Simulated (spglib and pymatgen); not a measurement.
## CuAgO$_{2}$: a form to analyse

An unreduced description of a crystal follows.

```
CuAgO2
1.0
    3.26114     9.58140    -2.87447
   -0.31865     4.95060    -4.30974
    2.36812     7.68823     0.02690
Ag Cu O
1 1 2
Cartesian
  3.53743  11.82904  -1.93606
  5.16800  16.61974  -3.37329
  2.56128   9.89836  -1.80657
  4.19493  18.71032  -6.37529
```

**Question.** Determine the space group and list the independent atoms.

**Answer.** Monoclinic, point group 2/m, Pearson symbol mS8; the primitive cell holds 4 atoms. Sites, in one of the equivalent choices of origin:

Space group C2/m (No. 12); a = 6.571 Å, b = 2.831 Å, c = 6.027 Å, α = 90.00°, β = 113.20°, γ = 90.00°

| atom | site | symmetry | x | y | z |
|---|---|---|---|---|---|
| Cu | 2d | 2/m | 0.0000 | 0.5000 | 0.5000 |
| Ag | 2a | 2/m | 0.0000 | 0.0000 | 0.0000 |
| O | 4i | m | 0.1245 | 0.0000 | 0.7162 |

Coordinates from mp-7237 of the Materials Project (computed, not measured). Worked out with spglib and pymatgen to 0.01 Å.
